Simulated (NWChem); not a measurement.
|  | SMILES | formula | geometry optimised at |
|---|---|---|---|
| A | CN[Si@H](F)Cl | CH5ClFNSi | B3LYP/6-31G* (spherical d) |
| B | C=C[Se]C | C3H6Se | PBE0/def2-SVP |
| C | C(C[SeH])=C | C3H6Se | PBE0/def2-SVP |
| D | Cl[Si@H](N)CF | CH5ClFNSi | B3LYP/6-31G* (spherical d) |

Rank by dipole moment, lowest first, as NWChem gives it at LDA (Slater exchange, VWN5)/def2-SVP. Flexible species stand in one conformer each, which need not be the lowest.

C (1.08 D), B (1.38 D), D (1.76 D), A (2.72 D)
